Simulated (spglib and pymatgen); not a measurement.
Space group P2₁/m (No. 11); a = 4.693 Å, b = 8.400 Å, c = 9.661 Å, α = γ = 90.00°, β = 103.89°

```json
[
 {"atom": "Cu", "site": "2b", "symmetry": "-1", "x": "0.5000", "y": "0.0000", "z": "0.0000"},
 {"atom": "Cu", "site": "4f", "symmetry": "1", "x": "0.5532", "y": "0.0646", "z": "0.3345"},
 {"atom": "Ge", "site": "2e", "symmetry": "m", "x": "0.1841", "y": "0.7500", "z": "0.1773"},
 {"atom": "P", "site": "2e", "symmetry": "m", "x": "0.0003", "y": "0.2500", "z": "0.1321"},
 {"atom": "P", "site": "2e", "symmetry": "m", "x": "0.0959", "y": "0.2500", "z": "0.5436"},
 {"atom": "O", "site": "2e", "symmetry": "m", "x": "0.0252", "y": "0.2500", "z": "0.6947"},
 {"atom": "O", "site": "2e", "symmetry": "m", "x": "0.1064", "y": "0.2500", "z": "0.9857"},
 {"atom": "O", "site": "4f", "symmetry": "1", "x": "0.3853", "y": "0.5745", "z": "0.1739"},
 {"atom": "O", "site": "4f", "symmetry": "1", "x": "0.8226", "y": "0.0981", "z": "0.1391"},
 {"atom": "O", "site": "2e", "symmetry": "m", "x": "0.2895", "y": "0.2500", "z": "0.2501"},
 {"atom": "O", "site": "2e", "symmetry": "m", "x": "0.8015", "y": "0.2500", "z": "0.4278"},
 {"atom": "O", "site": "4f", "symmetry": "1", "x": "0.2714", "y": "0.0988", "z": "0.5306"}
]
```

Primitive lattice vectors (Å):
```
 4.6928   0.0000   0.0000
 0.0000   8.3999   0.0000
-2.3198   0.0000   9.3780
```

Question: Compute the reciprocal basis b1, b2, b3 (a_i·b_j = 2π δ_ij).

Answer: rows in 1/Å:
```
1.3389  0.0000  0.3312
0.0000  0.7480  0.0000
0.0000  0.0000  0.6700
```

Zone volume 0.6710 Å⁻³.

Question: Reduce the Γ-centred 7×4×4 Monkhorst–Pack mesh by symmetry and time reversal: how many points are left?

Answer: 45 of 112.

Coordinates from mp-1202152 of the Materials Project (computed, not measured). Worked out with spglib and pymatgen to 0.01 Å.
